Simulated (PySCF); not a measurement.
Bonds broken one at a time in the series Al I-H. All species are isolated molecules in the gas phase. Strings in code marks are SMILES.

All values below come from PBE0-D3(BJ)/def2-TZVP run with PySCF. 

```
species                             dipole moment (D)
----------------------------------  -----------------
whole molecule (`[I][Al]([I])[I]`)               0.00
radical fragment (`[I]`)                          [?]
radical fragment (`[I][Al][I]`)                  1.05
whole molecule (`[I][AlH][I]`)                   0.55
radical fragment (`[AlH][I]`)                    1.34
whole molecule (`[AlH2][I]`)                     0.98
radical fragment (`[AlH2]`)                       [?]
whole molecule (`[AlH3]`)                        0.00
```

Fill in the missing entries.


- radical fragment (`[I]`), dipole moment (D): 0.00
- radical fragment (`[AlH2]`), dipole moment (D): 0.43
